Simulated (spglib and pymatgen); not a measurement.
The cell below is in an arbitrary setting: basis, origin, orientation and order of atoms are not standard.

```
DyMoO4F
1.0
   -2.51260    -6.17996    -0.84037
   10.42734    -0.45872     9.55284
    7.05771     2.82434    11.92779
Dy F Mo O
4 4 4 16
Direct
  0.66031   0.48930   0.77054
  0.16267   0.81172   0.55072
  0.76291   0.98930   0.87314
  0.06007   0.31172   0.44812
  0.77788   0.73164   0.98189
  0.84988   0.06938   0.14415
  0.97310   0.23164   0.17711
  0.04510   0.56938   0.33937
  0.13780   0.20198   0.96583
  0.68518   0.09904   0.35543
  0.42446   0.70198   0.25249
  0.39852   0.59904   0.06877
  0.47155   0.00510   0.45895
  0.65725   0.79592   0.16813
  0.48362   0.66268   0.42584
  0.43843   0.37986   0.49649
  0.89412   0.13834   0.45018
  0.68023   0.31657   0.42570
  0.33936   0.63834   0.89542
  0.30801   0.87986   0.36607
  0.35143   0.29592   0.86231
  0.51497   0.42116   0.95519
  0.92886   0.16268   0.87108
  0.81797   0.81657   0.56344
  0.00501   0.48445   0.75782
  0.38455   0.92116   0.82477
  0.14275   0.98445   0.89556
  0.16573   0.50510   0.15313
```

**Question.** Reduce this cell to its standard setting and name the space group.

**Answer.** Monoclinic, point group 2/m, Pearson symbol mP28; the primitive cell holds 28 atoms. Sites, in one of the equivalent choices of origin:

Space group P2₁/c (No. 14); a = 5.270 Å, b = 12.444 Å, c = 6.734 Å, α = γ = 90.00°, β = 113.15°

```json
[
 {"atom": "Dy", "site": "4e", "symmetry": "1", "x": "0.6389", "y": "0.4487", "z": "0.3001"},
 {"atom": "Mo", "site": "4e", "symmetry": "1", "x": "0.0789", "y": "0.6433", "z": "0.1304"},
 {"atom": "O", "site": "4e", "symmetry": "1", "x": "0.0037", "y": "0.5689", "z": "0.3376"},
 {"atom": "O", "site": "4e", "symmetry": "1", "x": "0.1931", "y": "0.7774", "z": "0.2052"},
 {"atom": "O", "site": "4e", "symmetry": "1", "x": "0.3089", "y": "0.5652", "z": "0.0383"},
 {"atom": "O", "site": "4e", "symmetry": "1", "x": "0.2383", "y": "0.3471", "z": "0.0928"},
 {"atom": "F", "site": "4e", "symmetry": "1", "x": "0.4549", "y": "0.0976", "z": "0.0360"}
]
```

Structure: Materials Project mp-554213, relaxed with DFT. By spglib and pymatgen, symprec 0.01 Å.
